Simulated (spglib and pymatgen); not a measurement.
## K2RbLuV2O8 in P-3m1

Space group P-3m1 (No. 164); a = b = 5.964 Å, c = 7.769 Å, α = β = 90.00°, γ = 120.00°

```tsv
atom	site	symmetry	x	y	z
K	2d	3m.	0.6667	0.3333	0.2985
Rb	1a	-3m.	0.0000	0.0000	0.0000
Lu	1b	-3m.	0.0000	0.0000	0.5000
V	2d	3m.	0.3333	0.6667	0.2544
O	2d	3m.	0.3333	0.6667	0.0376
O	6i	.m.	0.1723	0.3446	0.3316
```

The cell is strained by -3 % along [111]; perpendicular directions and fractional coordinates are kept.

Q: What space group results, and how do the sites split?

A: Triclinic, point group -1 (order 2, from 12), Pearson symbol aP14. Geometry alone; nothing is said of energy. Sites in one of the equivalent settings:

Space group P-1 (No. 2); a = 5.8979 Å, b = 5.9472 Å, c = 7.6231 Å, α = 89.16°, β = 88.31°, γ = 60.27°

| atom | site | symmetry | x | y | z |
|---|---|---|---|---|---|
| K | 2i | 1 | 0.3333 | 0.3333 | 0.7015 |
| Rb | 1a | -1 | 0.0000 | 0.0000 | 0.0000 |
| Lu | 1b | -1 | 0.0000 | 0.0000 | 0.5000 |
| V | 2i | 1 | 0.3333 | 0.3333 | 0.2544 |
| O | 2i | 1 | 0.3333 | 0.3333 | 0.0376 |
| O | 2i | 1 | 0.1723 | 0.6554 | 0.3316 |
| O | 2i | 1 | 0.6554 | 0.1723 | 0.3316 |
| O | 2i | 1 | 0.1723 | 0.1723 | 0.3316 |

The structure is the DFT-relaxed one (GGA, GGA+U or r2SCAN) of Materials Project entry mp-1211699. Analysis: spglib and pymatgen, 0.01 Å.
